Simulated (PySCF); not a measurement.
Gas-phase reaction: 2 TiCl4 + N2H2 + 4 HCl = 2 TiCl4.NH3 + 4 Cl

Computed with PySCF (xtb for GFN2) and rigid-rotor harmonic-oscillator thermochemistry at 1 bar. † marks an energy on the PBE0/def2-TZVP geometry and frequencies; other levels use their own. 6-31G* has spherical d functions here. Open shells (unrestricted): Cl (multiplicity 2, electronic degeneracy 6); the rest are closed-shell singlets. GFN2 has no spin-polarisation term. Spin-orbit splitting is ignored; it lowers the true energy and changes the entropy of Cl. B3LYP is the form with VWN-RPA correlation. Adducts (TiCl4.NH3) have no counterpoise correction, and HF, PBE, BLYP, B3LYP and PBE0 lack dispersion. TiCl4.NH3: computed as isolated molecules; such fragments, hydroxides, amides, oligomers or adducts are transient or little studied in the gas. The harmonic model lacks anharmonicity and excited electronic states, which grow with temperature; levels with a mode under 35 cm⁻¹ are left out. Soft modes under 120 cm⁻¹ make the harmonic entropy rough for TiCl4, TiCl4.NH3.

ΔH° and ΔS° at 298 K: B3LYP/6-31G* 347 kJ, -179 J/K; BLYP/def2-TZVP† 486 kJ, -175 J/K; GFN2-xTB 287 kJ, -166 J/K; HF/6-31G* 58 kJ, -185 J/K; M06-2X/def2-TZVP† 405 kJ, -175 J/K.

Q: With the heat capacities included, give log10 K (1 bar) at 600, 1000, 1600, 1800, 2500 K from B3LYP/6-31G*, BLYP/def2-TZVP†, GFN2-xTB, HF/6-31G*, M06-2X/def2-TZVP†.

A: 
| T (K) | B3LYP/6-31G* | BLYP/def2-TZVP† | GFN2-xTB | HF/6-31G* | M06-2X/def2-TZVP† |
|---|---|---|---|---|---|
| 600 | -39.4 | -51.2 | -33.3 | -14.6 | -44.2 |
| 1000 | -26.8 | -33.8 | -22.8 | -12.2 | -29.6 |
| 1600 | -19.4 | -23.7 | -16.6 | -10.5 | -21.0 |
| 1800 | -18.0 | -21.7 | -15.4 | -10.1 | -19.4 |
| 2500 | -14.7 | -17.2 | -12.5 | -9.1 | -15.5 |
